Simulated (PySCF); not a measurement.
Gas-phase reaction: 2 AlH + 2 CF + F2 + 2 H2 ⇌ 2 Al(CH3)F2

Method: PySCF energies plus ideal-gas RRHO corrections (1 bar). † marks an energy on the PBE0/def2-TZVP geometry and frequencies; other levels use their own. CCSD(T) freezes the core. 6-31G* has spherical d functions here. Open shells (unrestricted): CF (multiplicity 2, electronic degeneracy 4); the rest are closed-shell singlets. Spin-orbit splitting is ignored; it lowers the true energy and changes the entropy of CF. B3LYP is the form with VWN-RPA correlation. Methyl groups turn as free rotors in Al(CH3)F2. Al(CH3)F2: computed as isolated molecules; such fragments, hydroxides, amides, oligomers or adducts are transient or little studied in the gas. CCSD(T) isn't extrapolated to the basis-set limit; its ΔH°(298 K) is -2564.9 kJ in def2-SVP and -2625.6 kJ in def2-TZVPP. The harmonic model lacks anharmonicity and excited electronic states, which grow with temperature; levels with a mode under 35 cm⁻¹ are left out.

ΔH° and ΔS° at 298 K: B3LYP/6-31G* -2546 kJ, -647 J/K; CCSD(T)/def2-TZVPP† -2626 kJ, -645 J/K; HF/6-31G* -2457 kJ, -650 J/K.

Q: With the heat capacities included, give log10 K (1 bar) at 600, 800, 1400, 1600, 2500 K from B3LYP/6-31G*, CCSD(T)/def2-TZVPP†, HF/6-31G*.

A: 
```tsv
T (K)	B3LYP/6-31G*	CCSD(T)/def2-TZVPP†	HF/6-31G*
600	187.5	194.5	179.6
800	131.8	137.2	125.8
1400	60.4	63.6	56.8
1600	48.5	51.3	45.4
2500	18.8	20.7	16.7
```
